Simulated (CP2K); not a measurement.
Band structure of Lu3AlN (P1, 5 atoms in the cell).

```
Lu3AlN
1.0
    4.60314     0.00000     0.00000
    0.00000     4.60314     0.00000
    0.00000     0.00000     4.60314
Lu Al N
3 1 1
Direct
  0.49544   0.50798   0.99852
  0.99615   0.48822   0.50088
  0.48653   0.99914   0.49594
  0.99957   0.98804   0.00041
  0.52231   0.51662   0.50426
```

Level of theory: CP2K with LDA (Pade form), GPW, DZVP-MOLOPT-SR-GTH basis, GTH-PADE potentials (GTH_POTENTIALS).

Settings: CUTOFF = 500 Ry; REL_CUTOFF = 50 Ry; SMEAR/METHOD = FERMI_DIRAC; ELECTRONIC_TEMPERATURE = 1578.21 K; KPOINTS/SCHEME = MONKHORST-PACK 4 4 4; GAMMA_CENTERED = T; XC_FUNCTIONAL = PADE; Lu/BASIS_SET = DZVP-MOLOPT-SR-GTH-q25; Lu/POTENTIAL = GTH-PADE-q25; Al/BASIS_SET = DZVP-MOLOPT-SR-GTH-q3; Al/POTENTIAL = GTH-PADE-q3; N/BASIS_SET = DZVP-MOLOPT-SR-GTH-q5; N/POTENTIAL = GTH-PADE-q5; METHOD = GPW.

The starting cell comes from a database of computed structures (which also holds hypothetical and non-ambient phases and stackings), without a prior relaxation at this level. Its atoms were displaced at random from the sites of space group no. 221. Spin-orbit coupling is off. Values carry the incompleteness of an atom-centred basis.

Levels in eV from the Fermi level, bands 38 to 43:
| point | 38 | 39 | 40 | 41 | 42 | 43 |
|---|---|---|---|---|---|---|
| Γ | -2.55 | -1.50 | -1.49 | -0.78 | -0.66 | -0.56 |
| X | -3.04 | -2.98 | -0.98 | -0.97 | -0.13 | 0.26 |
| M | -3.50 | -2.27 | -2.23 | -1.22 | 0.64 | 1.27 |
| R | -4.76 | -0.96 | -0.96 | -0.95 | 0.15 | 0.23 |

Bands cross the Fermi level along this path, so the cell is metallic at this level.

Higher empty bands are left out: an atom-centred basis made for the valence describes them poorly.
